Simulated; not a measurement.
Breaking a bond: SMILES [OH][Zr]([OH])([OH])[OH], singlet. The Zr1–O8 bond (Zr1 also carries O, O, O; O8 carries H) is varied alone, starting from the PBE0/def2-TZVP, def2 effective core potentials past Kr optimised geometry.

Levels: UKS-PBE0 = unrestricted PBE0/def2-TZVP, def2 effective core potentials past Kr; RKS-PBE0 = restricted PBE0/def2-TZVP, def2 effective core potentials past Kr; UKS-B3LYP = unrestricted B3LYP/def2-TZVP, def2 effective core potentials past Kr run with an electronic-structure code; RKS-B3LYP = restricted B3LYP/def2-TZVP, def2 effective core potentials past Kr run with an electronic-structure code; UKS-PBE = unrestricted PBE/def2-TZVP, def2 effective core potentials past Kr run with an electronic-structure code; RKS-PBE = unnamed code with restricted PBE/def2-TZVP, def2 effective core potentials past Kr.

Scanned distances (Å): 1.57, 1.68, 1.80, 1.89, 1.93, 2.01, 2.08, 2.18, 2.34, 2.53, 2.85, 3.14, 3.53, 4.08, 4.78, 5.55.

Q: Where does the unrestricted solution first break spin symmetry (<S²> of 0.01 or more)?

A: UKS-PBE0: between 3.14 and 3.53 Å; UKS-B3LYP: between 3.14 and 3.53 Å; UKS-PBE: between 3.14 and 3.53 Å.

| R / Å | <S²> UKS-PBE0 | E(RKS-PBE0) − E(UKS-PBE0) / kcal/mol | <S²> UKS-B3LYP | E(RKS-B3LYP) − E(UKS-B3LYP) / kcal/mol | <S²> UKS-PBE | E(RKS-PBE) − E(UKS-PBE) / kcal/mol |
|---|---|---|---|---|---|---|
| 1.57 | 0.00 | 0.0 | 0.00 | 0.0 | 0.00 | 0.0 |
| 1.68 | 0.00 | 0.0 | 0.00 | 0.0 | 0.00 | 0.0 |
| 1.80 | 0.00 | 0.0 | 0.00 | 0.0 | 0.00 | 0.0 |
| 1.89 | 0.00 | 0.0 | 0.00 | 0.0 | 0.00 | 0.0 |
| 1.93 | 0.00 | 0.0 | 0.00 | 0.0 | 0.00 | 0.0 |
| 2.01 | 0.00 | 0.0 | 0.00 | 0.0 | 0.00 | 0.0 |
| 2.08 | 0.00 | 0.0 | 0.00 | 0.0 | 0.00 | 0.0 |
| 2.18 | 0.00 | 0.0 | 0.00 | 0.0 | 0.00 | 0.0 |
| 2.34 | 0.00 | 0.0 | 0.00 | 0.0 | 0.00 | 0.0 |
| 2.53 | 0.00 | 0.0 | 0.00 | 0.0 | 0.00 | 0.0 |
| 2.85 | 0.00 | 0.0 | 0.00 | 0.0 | 0.00 | 0.0 |
| 3.14 | 0.00 | 0.0 | 0.00 | 0.0 | 0.00 | 0.0 |
| 3.53 | 0.37 | 2.4 | 0.33 | 1.9 | 0.25 | 0.8 |
| 4.08 | 0.66 | 10.5 | 0.60 | 8.6 | 0.50 | 4.5 |
| 4.78 | 0.81 | 18.5 | 0.73 | 14.7 | 0.63 | 7.9 |
| 5.55 | 0.88 | 23.9 | 0.80 | 18.9 | 0.69 | 10.1 |
